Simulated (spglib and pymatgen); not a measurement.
## Pr2(SO4)3 structure problem

The cell below is in an arbitrary setting: basis, origin, orientation and order of atoms are not standard.

```
Pr2(SO4)3
1.0
   -9.46062     1.95258    -0.65258
    2.05182    10.30563    -4.68538
    6.41254     5.62344    -7.45185
O Pr S
24 4 6
Direct
  0.22876   0.78829   0.17366
  0.49806   0.30659   0.51156
  0.10846   0.34309   0.00926
  0.77656   0.15579   0.60356
  0.86416   0.05079   0.45816
  0.77356   0.65879   0.10056
  0.47086   0.63949   0.12986
  0.48076   0.69939   0.46836
  0.78346   0.71869   0.43906
  0.21966   0.44129   0.13346
  0.16506   0.83709   0.32066
  0.14586   0.01509   0.55966
  0.39016   0.30739   0.11076
  0.81876   0.37879   0.03936
  0.03466   0.91689   0.43546
  0.02556   0.56989   0.39526
  0.08926   0.52109   0.24826
  0.47776   0.20239   0.96536
  0.75626   0.05159   0.05736
  0.11086   0.19379   0.62436
  0.73036   0.36509   0.60006
  0.43556   0.97939   0.52956
  0.52396   0.99309   0.96886
  0.14346   0.16439   0.94456
  0.14166   0.53319   0.66696
  0.84926   0.32559   0.87456
  0.40506   0.03259   0.69436
  0.11266   0.82499   0.90196
  0.96006   0.09619   0.36736
  0.62676   0.35909   0.47186
  0.29426   0.26199   0.20156
  0.25936   0.86729   0.22886
  0.62756   0.99909   0.09706
  0.99496   0.49089   0.34006
```

Problem. Determine the space group and list the independent atoms.

Solution. Monoclinic, point group 2/m, Pearson symbol mS68; the primitive cell holds 34 atoms. Sites, in one of the equivalent choices of origin:

Space group C2/c (No. 15); a = 21.632 Å, b = 6.719 Å, c = 6.971 Å, α = γ = 90.00°, β = 107.16°

```json
[
 {"atom": "Pr", "site": "8f", "symmetry": "1", "x": "0.1317", "y": "0.1462", "z": "0.1314"},
 {"atom": "S", "site": "8f", "symmetry": "1", "x": "0.3163", "y": "0.1841", "z": "0.3204"},
 {"atom": "S", "site": "4e", "symmetry": "2", "x": "0.0000", "y": "0.1671", "z": "0.2500"},
 {"atom": "O", "site": "8f", "symmetry": "1", "x": "0.3471", "y": "0.3092", "z": "0.1959"},
 {"atom": "O", "site": "8f", "symmetry": "1", "x": "0.1773", "y": "0.1936", "z": "0.4984"},
 {"atom": "O", "site": "8f", "symmetry": "1", "x": "0.1479", "y": "0.4985", "z": "0.1261"},
 {"atom": "O", "site": "8f", "symmetry": "1", "x": "0.2492", "y": "0.1476", "z": "0.2108"},
 {"atom": "O", "site": "8f", "symmetry": "1", "x": "0.0556", "y": "0.0369", "z": "0.3547"},
 {"atom": "O", "site": "8f", "symmetry": "1", "x": "0.0227", "y": "0.2857", "z": "0.1087"}
]
```

The structure is the DFT-relaxed one (GGA, GGA+U or r2SCAN) of Materials Project entry mp-1209756. Analysis: spglib and pymatgen, 0.01 Å.
